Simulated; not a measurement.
This concerns the formation energy of the neutral Al_Ti in TiN (rock salt, Fm-3m). Reaction: AlN (wurtzite) + 7 TiN (rock salt) → cell A.

Cell A: a supercell of 16 sites of TiN (rock salt, Fm-3m) with Al on a Ti site (6 N at 2.03–2.12 Å); partly filled levels (a metallic host or states in the gap) with PBE; an odd number of electrons; spin state with PBE: no moments, k-point mesh 10×10×2.
```yaml
crystal:
  lattice:
    - [3.00310, 0.00000, 0.00000]
    - [0.00000, 3.00310, 0.00000]
    - [0.00000, 0.00000, 16.98812]
  atoms:
    - { symbol: Al, position: [0.00000, 0.00000, 0.00000] }
    - { symbol: N, position: [0.50000, 0.50000, 0.00000] }
    - { symbol: N, position: [0.00000, 0.00000, 0.11976] }
    - { symbol: Ti, position: [0.50000, 0.50000, 0.12687] }
    - { symbol: Ti, position: [0.00000, 0.00000, 0.24873] }
    - { symbol: N, position: [0.50000, 0.50000, 0.24979] }
    - { symbol: N, position: [0.00000, 0.00000, 0.37447] }
    - { symbol: Ti, position: [0.50000, 0.50000, 0.37422] }
    - { symbol: Ti, position: [0.00000, 0.00000, 0.50000] }
    - { symbol: N, position: [0.50000, 0.50000, 0.50000] }
    - { symbol: N, position: [0.00000, 0.00000, 0.62553] }
    - { symbol: Ti, position: [0.50000, 0.50000, 0.62578] }
    - { symbol: Ti, position: [0.00000, 0.00000, 0.75127] }
    - { symbol: N, position: [0.50000, 0.50000, 0.75021] }
    - { symbol: N, position: [0.00000, 0.00000, 0.88024] }
    - { symbol: Ti, position: [0.50000, 0.50000, 0.87313] }
```

Reference: AlN (wurtzite, P6₃mc), 4 atoms in the cell, k-point mesh 12×12×8 on the run's own vectors. Conventional cell: a = 3.1302 Å, b = 3.1302 Å, c = 5.0180 Å, α = 90.00°, β = 90.00°, γ = 120.00°.

Reference: TiN (rock salt, Fm-3m), 16 atoms in the cell, a perfect crystal on lattice vectors that match the other cells'; metallic (partly filled levels) with PBE; spin state with PBE: run without spin, k-point mesh 10×10×2 on the run's own vectors.

All numbers come from an electronic-structure code, plane waves with PAW, the program's default PAW set, cutoff 420 eV, 500 eV for r2SCAN. The structures are at rest with PBE, within the held lattices; other levels are single points on them. Neutral cells; Fermi-Dirac smearing of at most 0.05 eV in the solids, energies taken to zero width. The lattices are those relaxed with PBE, so at other levels the solids can be strained, which adds to the spread. A dispersion term (D3(BJ), or D4 for r2SCAN) was computed beside these levels and is taken off wherever the name lacks it. No zero-point or thermal terms. Cells are local rest points, mostly with their start's symmetry. No correction for cell size. The cell is small for its defects, so this is an ordered compound on the host's lattice rather than an isolated defect. The value holds for the reservoirs listed; other chemical potentials shift it. Cell A has symmetry P4/mmm and got no random move, so less symmetric positions, which may lie lower, weren't tried.

### Question
What is the computed value (PBE)?

### Answer
0.81 eV, for AlN (wurtzite) + 7 TiN (rock salt) → cell A.

### Question
What do the other levels give, and how wide is the spread?

### Answer
| Method | value (eV) | less PBE |
|---|---|---|
| r2SCAN | 0.90 | 0.09 |

The levels span 0.09 eV, from PBE (0.81) to r2SCAN (0.90).
